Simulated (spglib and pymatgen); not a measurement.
## KNaNdNbO5: one structure

A powder of KNaNdNbO5 is tetragonal.

Simulated powder pattern, Ag Kα, λ = 0.560885 Å (kinematic, ideal powder, no thermal factors, no anomalous dispersion; the 18 strongest lines at most, above 1 %, up to 2θ = 30°):

```
2θ (°)  I/Imax (%)
------  ----------
3.89            46
6.82            26
8.83            28
11.11          100
11.21           38
13.66          9.3
14.13           10
15.60           10
15.88           33
19.25           29
19.42           43
22.33           14
22.53           11
24.82           10
25.19         10.0
29.61           12
29.80           14
29.91           11
```

**Question.** Assign Miller indices and find the cell.

**Answer.** Centring P, a = b = 5.743 Å, c = 8.267 Å, α = β = γ = 90.00°. Lines: 3.89° (001), 6.82° (101), 8.83° (111), 11.11° (112), 11.21° (200), 13.66° (202), 14.13° (113), 15.60° (004), 15.88° (220), 19.25° (204), 19.42° (312), 22.33° (224), 22.53° (400), 24.82° (116), 25.19° (332), 29.61° (316), 29.80° (424), 29.91° (512). The structure behind the pattern has space group P4/nmm, origin choice 1 (No. 129); the lines alone need not fix it.

The structure is the DFT-relaxed one (GGA, GGA+U or r2SCAN) of Materials Project entry mp-558212. By spglib and pymatgen, symprec 0.01 Å.
